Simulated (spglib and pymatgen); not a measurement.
An unreduced description of a crystal follows.

```
NaLuO2
1.0
   -1.64702    -2.85271     0.00000
    3.29403     1.90181    -5.45060
    1.64702    -2.85271     0.00000
Lu Na O
1 1 2
Direct
  0.11413   0.45021   0.87104
  0.11413   0.95021   0.87104
  0.16900   0.24136   0.34361
  0.05926   0.65906   0.39848
```

Task: Determine the space group and list the independent atoms.

Result: Trigonal, point group -3m, Pearson symbol hR4; the primitive cell holds 4 atoms. Sites, in one of the equivalent choices of origin:

Space group R-3m, hexagonal axes (No. 166); a = 3.294 Å, b = 3.294 Å, c = 16.352 Å, α = 90.00°, β = 90.00°, γ = 120.00°

| atom | site | symmetry | x | y | z |
|---|---|---|---|---|---|
| Na | 3a | -3m | 0.0000 | 0.0000 | 0.0000 |
| Lu | 3b | -3m | 0.0000 | 0.0000 | 0.5000 |
| O | 6c | 3m | 0.0000 | 0.0000 | 0.2363 |

Structure: Materials Project mp-755311, relaxed with DFT. (spglib and pymatgen; tolerance 0.01 Å.)
